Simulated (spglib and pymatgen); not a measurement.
**MgZn$_{5}$ structure problem**

MgZn₅: monoclinic, a = 19.0739 Å, b = 5.0423 Å, c = 8.8524 Å, α = 90.00°, β = 112.85°, γ = 90.00°.

Give the spacings of the planes (013) and (-2 0 3) and the angle between them.

d(013) = 2.393 Å, d(-2 0 3) = 2.940 Å, angle between normals 33.1°; both lie in the zone [3 -6 2].

Give the spacings of the planes (212) and (3 -1 2) and the angle between them.

d(212) = 2.731 Å, d(3 -1 2) = 2.492 Å, angle between normals 62.7°; both lie in the zone [4 2 -5].

Compute d for (2 -1 -1) and (310) and their interplanar angle.

d(2 -1 -1) = 4.208 Å, d(310) = 3.822 Å, angle between normals 116.8°; both lie in the zone [1 -3 5].

The structure is the DFT-relaxed one (GGA, GGA+U or r2SCAN) of Materials Project entry mp-580931. Worked out with spglib and pymatgen to 0.01 Å.
